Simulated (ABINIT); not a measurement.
Input and output of a self-consistent single point for a (001) slab of Ti (cut from a parent of space group no. 194; 4 atoms in the cell) (ABINIT).

Level of theory: PBE, PAW (JTH v2.0 PBE PAW) (plane waves; ABINIT).

The change in words: lattice scaled in the plane by 0.98. Reference geometry:
```yaml
crystal:
  lattice:
    - [2.93221, 0.00000, 0.00000]
    - [-1.46610, 2.53937, 0.00000]
    - [0.00000, 0.00000, 16.96130]
  atoms:
    - { symbol: Ti, position: [0.33333, 0.66667, 0.29479] }
    - { symbol: Ti, position: [0.66667, 0.33333, 0.43160] }
    - { symbol: Ti, position: [0.33333, 0.66667, 0.56841] }
    - { symbol: Ti, position: [0.66667, 0.33333, 0.70521] }
```

Reference input (self-consistent single point, DFT, PBE, plane waves, PAW (JTH v2.0 PBE PAW)): pseudos = [Ti.GGA_PBE-JTH.xml]; ecut = 30 Ha; pawecutdg = 60 Ha; pawxcdev = 0; ixc = 11; occopt = 7; tsmear = 0.272 eV; ngkpt = 9 9 1; nshiftk = 1; shiftk = 0 0 0; potentials = JTH v2.0 PBE PAW; nband = 31. This run's input differs from it in these lines:

```diff
@@ -5,4 +5,4 @@
 rprim
-         5.5410684422    0.0000004094    0.0000000000
-        -2.7705345757    4.7987058303    0.0000000000
+         5.4302475548    0.0000003604    0.0000000000
+        -2.7151240895    4.7027321511    0.0000000000
          0.0000000000    0.0000000000   32.0522117176
@@ -13,6 +13,6 @@
 xcart
-        -0.0000001251    1.6929105837    5.0000046657
-         1.4661035093    0.8464554002    7.3204970800
-        -0.0000001251    1.6929105837    9.6409046878
-         1.4661035093    0.8464554002   11.9612953343
+        -0.0000001101    1.6590525191    5.0000046657
+         1.4367815727    0.8295263549    7.3204970800
+        -0.0000001101    1.6590525191    9.6409046878
+         1.4367815727    0.8295263549   11.9612953343
       Angstrom
```

Output, abridged:

```
--- !BeginCycle
solver: {iscf: 17, nstep: 50, nline: 4, wfoptalg: 10, }
tolerances: {tolvrs: 1.00E-08, }
...

     iter   Etot(hartree)      deltaE(h)  residm     nres2
 ETOT  1  -232.26638191326    -2.323E+02 4.402E+00 1.735E+01
 ETOT  2  -234.79244398415    -2.526E+00 2.383E-01 1.687E+02
 ETOT  3  -234.57617632102     2.163E-01 8.777E-02 2.332E+01
 ETOT  4  -234.64819373459    -7.202E-02 9.221E-02 4.128E+01
 ETOT  5  -234.56100296751     8.719E-02 3.133E-02 1.932E+01
   [... 14 lines left out ...]
 ETOT 20  -234.53564957826    -5.746E-07 7.165E-05 1.014E-06
 ETOT 21  -234.53564974689    -1.686E-07 4.318E-05 8.361E-08
 ETOT 22  -234.53564978226    -3.536E-08 5.221E-05 1.395E-07
 ETOT 23  -234.53564978289    -6.310E-10 3.180E-05 4.902E-09
 At SCF step   23       nres2   =  4.90E-09 < tolvrs=  1.00E-08 =>converged.

 Cartesian components of stress tensor (hartree/bohr^3)
  sigma(1 1)= -4.07332900E-05  sigma(3 2)=  0.00000000E+00
  sigma(2 2)= -4.07332901E-05  sigma(3 1)=  0.00000000E+00
  sigma(3 3)=  9.12352936E-06  sigma(2 1)= -2.40331892E-14

 ----iterations are completed or convergence reached----

 reduced coordinates (array xred) for    4 atoms
       0.333333335509      0.666666668840      0.294789001289
       0.666666668842      0.333333335507      0.431597001887
       0.333333335509      0.666666668840      0.568403002485
       0.666666668842      0.333333335507      0.705211003083
 cartesian forces (eV/Angstrom) at end:
    1      0.00000000000000    -0.00000000000000     0.21197036083859
   [... lines left out ...]
 Fermi (or HOMO) energy (hartree) =   0.09700   Average Vxc (hartree)=  -0.26969
 Fermi (or HOMO) energy (eV) =   2.63953   Average Vxc (eV)=  -7.33863
   [... lines left out ...]
'-kT*entropy'       : -1.07892751010611E-02
total_energy        : -2.34535647442035E+02
total_energy_eV     : -6.38203953139883E+03
...

-Cartesian components of stress tensor (GPa)         [Pressure=  7.0947E-01 GPa]
- sigma(1 1)= -1.19841457E+00  sigma(3 2)=  0.00000000E+00
- sigma(2 2)= -1.19841457E+00  sigma(3 1)=  0.00000000E+00
- sigma(3 3)=  2.68423456E-01  sigma(2 1)= -7.07080719E-10

 Calculation completed.
```

The run converged in 23 iterations. Against the reference run the free energy drops by 1.1 meV/atom and the largest force goes from 0.618 to 0.577 eV/Å.

The starting cell comes from a database of computed structures (which also holds hypothetical and non-ambient phases and stackings), without a prior relaxation at this level. The slab is cut from that crystal, and its faces are unrelaxed. Its lattice was rescaled in the plane by a random factor within 2.5 % of one. For this run, on top of that: lattice scaled in the plane by 0.98. Spin polarisation is off.

Cost on one core of a shared machine: roughly 5 min.
